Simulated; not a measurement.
Species: Au3, net charge 0, doublet state. The spin state was set by rule; other spins were not relaxed. 
Coordinates optimised at B3LYP-D3(BJ)/def2-TZVP:
```xyz
3

Au    -0.0013    -0.0083    -0.7396
Au     2.3527     0.0054     0.3657
Au    -2.3514     0.0028     0.3738
```
Charge 0, spin multiplicity 2.

Property: vertical ionisation energy (to the singlet state of charge +1; each state is the SCF solution reached for its spin; for the singlet the Hartree-Fock reference is unstable and T1 is 0.020), in eV. Cores are frozen in the correlated levels unless marked. Open shells are spin-unrestricted. Spin-orbit coupling is left out. The frozen core is the preceding noble-gas configuration, with the filled d and f shells of earlier blocks. In def2 rows, elements after Kr have scalar-relativistic effective core potentials. Basis-set limits of correlation are two-point, X^-3; Hartree-Fock from the larger set. [CCSD(T)-MP2]/basis is that difference in the basis named.

| level | program | vertical ionisation energy (eV) |
|---|---|---|
| B3LYP/def2-TZVPD | unnamed code | 8.17 |
| B2PLYP/def2-TZVPD | unnamed code | [?] |
| RI-MP2/CBS(def2-TZVPPD,def2-QZVPPD)+[CCSD(T)-MP2]/def2-SVPD | unnamed code | [?] |

### Question
Fill in the missing entries.

### Answer

- B2PLYP/def2-TZVPD, vertical ionisation energy (eV): 7.96
- RI-MP2/CBS(def2-TZVPPD,def2-QZVPPD)+[CCSD(T)-MP2]/def2-SVPD, vertical ionisation energy (eV): 7.97
